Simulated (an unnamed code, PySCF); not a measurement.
Molecule: C2HO2, charge 0, multiplicity 2. It need not be the lowest isomer of its formula. 
Geometry from a B3LYP-D3(BJ)/def2-TZVP (unnamed code) optimisation:
SMILES: O=[C]C=O
```xyz
5

C      0.4147     0.5016     0.0051
C      0.0786    -0.8456    -0.0088
O      0.6406     1.6312     0.0168
O     -1.1265    -1.1808    -0.0119
H      0.9280    -1.5394    -0.0163
```
Charge 0, spin multiplicity 2.

Total electronic energies in hartree. Correlated levels leave the core frozen unless marked. UHF or UKS for open shells. No spin-orbit coupling. No relativistic terms. CBS(X,Y): correlation extrapolated as X^-3; Hartree-Fock from the larger set. The bracket is a focal-point correction in the basis named.

```
level                                                                 program  energy (Eh)
-------------------------------------------------------------  --------------  -----------
HF/aug-cc-pVTZ                                                        unnamed   -226.06201
HF/cc-pwCVTZ                                                          unnamed   -226.05997
RI-HF/aug-cc-pVTZ                                                     unnamed   -226.06189
RI-HF/cc-pVTZ                                                         unnamed   -226.05823
RI-HF/aug-cc-pVQZ                                                     unnamed   -226.07634
TPSS/def2-TZVPD                                                         PySCF   -227.31448
TPSS-D3(BJ)/def2-TZVPD                                          PySCF + dftd3   -227.31755
PBE0-D3(BJ)/def2-TZVP                                         unnamed + dftd3          ___
PBE0-D3(BJ)/def2-TZVPD                                        unnamed + dftd3   -227.02847
TPSSh-D4/def2-TZVPD                                             PySCF + dftd4   -227.28542
r2SCANh-D4/def2-TZVPD                                         unnamed + dftd4   -227.14792
r2SCAN0-D4/def2-TZVPD                                         unnamed + dftd4   -227.12305
PW6B95-D4/def2-TZVPD                                            PySCF + dftd4          ___
MN15/def2-TZVPD                                                         PySCF   -227.03218
HSE06/def2-TZVPD                                                      unnamed   -227.01608
wB97X-V/def2-TZVPD                                                    unnamed   -227.19864
B2PLYP-D3(BJ)/def2-TZVPD                                      unnamed + dftd3   -227.12065
B2PLYP/def2-TZVPD                                                     unnamed   -227.11872
MP2/6-31G                                                             unnamed   -226.25204
MP2/6-31G*                                                            unnamed   -226.54018
MP2/cc-pVTZ                                                           unnamed   -226.78691
RI-MP2/CBS(cc-pVTZ,cc-pVQZ)                                           unnamed    -226.8982
RI-MP2/CBS(aug-cc-pVTZ,aug-cc-pVQZ)+[CCSD(T)-MP2]/aug-cc-pVTZ         unnamed    -226.9515
```

Q: Some entries are withheld; supply them.

A: 
- PBE0-D3(BJ)/def2-TZVP, energy (Eh): -227.02690
- PW6B95-D4/def2-TZVPD, energy (Eh): -227.54435
